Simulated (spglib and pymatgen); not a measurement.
Input:

```xyz
8
Lattice="3.3876 0.0000 0.0000 0.0000 3.3876 0.0000 0.0000 0.0000 9.5335" Properties=species:S:1:pos:R:3 pbc="T T T"
Ca     1.6938     1.6938     7.1913
Ca     1.6938     1.6938     2.3422
Ca     0.0000     0.0000     4.7668
Cd     0.0000     0.0000     0.0000
O      0.0000     0.0000     2.3801
O      0.0000     0.0000     7.1534
O      1.6938     1.6938     0.0000
O      1.6938     1.6938     4.7668
```

Problem. What is the symmetry of this crystal? Give space group, standard cell and sites.

Solution. Tetragonal, point group 4/mmm, Pearson symbol tP8; the primitive cell holds 8 atoms. Sites, in one of the equivalent choices of origin:

Space group P4/mmm (No. 123); a = 3.388 Å, b = 3.388 Å, c = 9.534 Å, α = 90.00°, β = 90.00°, γ = 90.00°

```json
[
 {"atom": "Ca", "site": "2h", "symmetry": "4mm", "x": "0.5000", "y": "0.5000", "z": "0.2457"},
 {"atom": "Ca", "site": "1b", "symmetry": "4/mmm", "x": "0.0000", "y": "0.0000", "z": "0.5000"},
 {"atom": "Cd", "site": "1a", "symmetry": "4/mmm", "x": "0.0000", "y": "0.0000", "z": "0.0000"},
 {"atom": "O", "site": "2g", "symmetry": "4mm", "x": "0.0000", "y": "0.0000", "z": "0.2497"},
 {"atom": "O", "site": "1c", "symmetry": "4/mmm", "x": "0.5000", "y": "0.5000", "z": "0.0000"},
 {"atom": "O", "site": "1d", "symmetry": "4/mmm", "x": "0.5000", "y": "0.5000", "z": "0.5000"}
]
```

Structure: Materials Project mp-1227631, relaxed with DFT. (spglib and pymatgen; tolerance 0.01 Å.)
